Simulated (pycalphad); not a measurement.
## Phase fractions of Mg-0.23Cu-6.61Zn (at.%)

All values are pycalphad results on the COST 507 light-alloy database (1999) (1 atm), not direct measurements. The database dates from 1999; later assessments differ in places, in temperatures and in the compounds included. Amounts are mole fractions of atoms.

```json
[
 {"T (K)": "875", "liquid": "1.000", "hcp": "-", "LAVES_C36": "-", "MGZN": "-"},
 {"T (K)": "850", "liquid": "0.765", "hcp": "0.235", "LAVES_C36": "-", "MGZN": "-"},
 {"T (K)": "825", "liquid": "0.562", "hcp": "0.438", "LAVES_C36": "-", "MGZN": "-"},
 {"T (K)": "800", "liquid": "0.440", "hcp": "0.560", "LAVES_C36": "-", "MGZN": "-"},
 {"T (K)": "775", "liquid": "0.359", "hcp": "0.641", "LAVES_C36": "-", "MGZN": "-"},
 {"T (K)": "750", "liquid": "0.301", "hcp": "0.699", "LAVES_C36": "-", "MGZN": "-"},
 {"T (K)": "725", "liquid": "0.257", "hcp": "0.743", "LAVES_C36": "-", "MGZN": "-"},
 {"T (K)": "700", "liquid": "0.224", "hcp": "0.776", "LAVES_C36": "-", "MGZN": "-"},
 {"T (K)": "675", "liquid": "0.197", "hcp": "0.803", "LAVES_C36": "-", "MGZN": "-"},
 {"T (K)": "650", "liquid": "0.154", "hcp": "0.838", "LAVES_C36": "0.008", "MGZN": "-"},
 {"T (K)": "625", "liquid": "0.006", "hcp": "0.916", "LAVES_C36": "-", "MGZN": "0.078"},
 {"T (K)": "600", "liquid": "-", "hcp": "0.913", "LAVES_C36": "-", "MGZN": "0.087"},
 {"T (K)": "575", "liquid": "-", "hcp": "0.907", "LAVES_C36": "-", "MGZN": "0.093"},
 {"T (K)": "550", "liquid": "-", "hcp": "0.902", "LAVES_C36": "-", "MGZN": "0.098"},
 {"T (K)": "525", "liquid": "-", "hcp": "0.897", "LAVES_C36": "-", "MGZN": "0.103"},
 {"T (K)": "500", "liquid": "-", "hcp": "0.892", "LAVES_C36": "-", "MGZN": "0.108"},
 {"T (K)": "475", "liquid": "-", "hcp": "0.888", "LAVES_C36": "-", "MGZN": "0.112"},
 {"T (K)": "450", "liquid": "-", "hcp": "0.884", "LAVES_C36": "-", "MGZN": "0.116"},
 {"T (K)": "425", "liquid": "-", "hcp": "0.881", "LAVES_C36": "-", "MGZN": "0.119"},
 {"T (K)": "400", "liquid": "-", "hcp": "0.878", "LAVES_C36": "-", "MGZN": "0.122"},
 {"T (K)": "375", "liquid": "-", "hcp": "0.875", "LAVES_C36": "-", "MGZN": "0.125"},
 {"T (K)": "350", "liquid": "-", "hcp": "0.873", "LAVES_C36": "-", "MGZN": "0.127"}
]
```

Database names, with the compositions (at.%) that they take in these runs: LAVES_C36: Zn 53 Mg 34 Cu 13; MGZN: Zn 49 Mg 48 Cu 2.
